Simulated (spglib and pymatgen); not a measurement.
Space group Cmmm (No. 65); a = 6.5718 Å, b = 6.6875 Å, c = 3.0609 Å, α = 90.00°, β = 90.00°, γ = 90.00°

```
atom  site  symmetry       x       y       z
----  ----  --------  ------  ------  ------
Nb      2c       mmm  0.0000  0.5000  0.5000
V       2a       mmm  0.0000  0.0000  0.0000
O       4h       2mm  0.3036  0.5000  0.5000
O       4i       m2m  0.0000  0.3023  0.0000
```

Q: What layers does a cut along (110) meet, and what is the surface unit cell?

A: Surface mesh 3.061 Å × 4.688 Å, angle 90.0°, area 14.35 Å². The stacking repeats (up to a lateral shift) every 4.687 Å. Layers (atoms within 0.1 Å grouped), per mesh:

```csv
layer,height (Å),atoms,gap to next (Å)
1,0.00,O,0.50
2,0.50,O,0.92
3,1.42,V,0.92
4,2.34,O,0.50
5,2.83,O,0.93
6,3.76,Nb,0.93
```

Coordinates from mp-1101448 of the Materials Project (computed, not measured). By spglib and pymatgen, symprec 0.01 Å.
